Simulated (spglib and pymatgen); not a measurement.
Space group P4/mbm (No. 127); a = b = 7.583 Å, c = 3.975 Å, α = β = γ = 90.00°

```
atom  site  symmetry       x       y       z
----  ----  --------  ------  ------  ------
Pr      4h      m.2m  0.1713  0.3287  0.5000
Cd      2a     4/m..  0.0000  0.0000  0.0000
Rh      4g      m.2m  0.3698  0.1302  0.0000
```

Problem. Decompose the zone-centre vibrations into irreducible representations and say which are IR or Raman active.

Solution. Point group 4/mmm, 10 atoms in the primitive cell, 30 modes. Γ = 2A1g + 2A2g + 2B1g + 2B2g + 2Eg + A1u + 3A2u + 2B1u + 6Eu. Acoustic: A2u + Eu. IR active: 2A2u + 5Eu. Raman active: 2A1g + 2B1g + 2B2g + 2Eg. Silent: 2A2g + A1u + 2B1u. (Labels as in phonopy's character tables, standard setting.)

The structure is the DFT-relaxed one (GGA, GGA+U or r2SCAN) of Materials Project entry mp-1205724. Analysis: spglib and pymatgen, 0.01 Å.
